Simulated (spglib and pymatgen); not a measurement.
# NdAsO₄ in P2₁/c

Space group P2₁/c (No. 14); a = 6.771 Å, b = 7.199 Å, c = 8.383 Å, α = γ = 90.00°, β = 126.19°

| atom | site | symmetry | x | y | z |
|---|---|---|---|---|---|
| Nd | 4e | 1 | 0.1873 | 0.6514 | 0.2824 |
| As | 4e | 1 | 0.3102 | 0.1621 | 0.1975 |
| O | 4e | 1 | 0.6094 | 0.2130 | 0.3842 |
| O | 4e | 1 | 0.1714 | 0.9959 | 0.2477 |
| O | 4e | 1 | 0.3498 | 0.1059 | 0.0181 |
| O | 4e | 1 | 0.1053 | 0.3440 | 0.1068 |

Q: Generate every atomic position in the conventional cell.

A: 24 atoms, in fractional coordinates:

```json
[
 {"atom": "Nd", "x": "0.1873", "y": "0.6514", "z": "0.2824"},
 {"atom": "Nd", "x": "0.1873", "y": "0.8486", "z": "0.7824"},
 {"atom": "Nd", "x": "0.8127", "y": "0.1514", "z": "0.2176"},
 {"atom": "Nd", "x": "0.8127", "y": "0.3486", "z": "0.7176"},
 {"atom": "As", "x": "0.3102", "y": "0.1621", "z": "0.1975"},
 {"atom": "As", "x": "0.3102", "y": "0.3379", "z": "0.6975"},
 {"atom": "As", "x": "0.6898", "y": "0.6621", "z": "0.3025"},
 {"atom": "As", "x": "0.6898", "y": "0.8379", "z": "0.8025"},
 {"atom": "O", "x": "0.3906", "y": "0.7130", "z": "0.1158"},
 {"atom": "O", "x": "0.3906", "y": "0.7870", "z": "0.6158"},
 {"atom": "O", "x": "0.6094", "y": "0.2130", "z": "0.3842"},
 {"atom": "O", "x": "0.6094", "y": "0.2870", "z": "0.8842"},
 {"atom": "O", "x": "0.1714", "y": "0.5041", "z": "0.7477"},
 {"atom": "O", "x": "0.1714", "y": "0.9959", "z": "0.2477"},
 {"atom": "O", "x": "0.8286", "y": "0.0041", "z": "0.7523"},
 {"atom": "O", "x": "0.8286", "y": "0.4959", "z": "0.2523"},
 {"atom": "O", "x": "0.3498", "y": "0.1059", "z": "0.0181"},
 {"atom": "O", "x": "0.3498", "y": "0.3941", "z": "0.5181"},
 {"atom": "O", "x": "0.6502", "y": "0.6059", "z": "0.4819"},
 {"atom": "O", "x": "0.6502", "y": "0.8941", "z": "0.9819"},
 {"atom": "O", "x": "0.1053", "y": "0.1560", "z": "0.6068"},
 {"atom": "O", "x": "0.1053", "y": "0.3440", "z": "0.1068"},
 {"atom": "O", "x": "0.8947", "y": "0.6560", "z": "0.8932"},
 {"atom": "O", "x": "0.8947", "y": "0.8440", "z": "0.3932"}
]
```

The structure is the DFT-relaxed one (GGA, GGA+U or r2SCAN) of Materials Project entry mp-556843. Worked out with spglib and pymatgen to 0.01 Å.
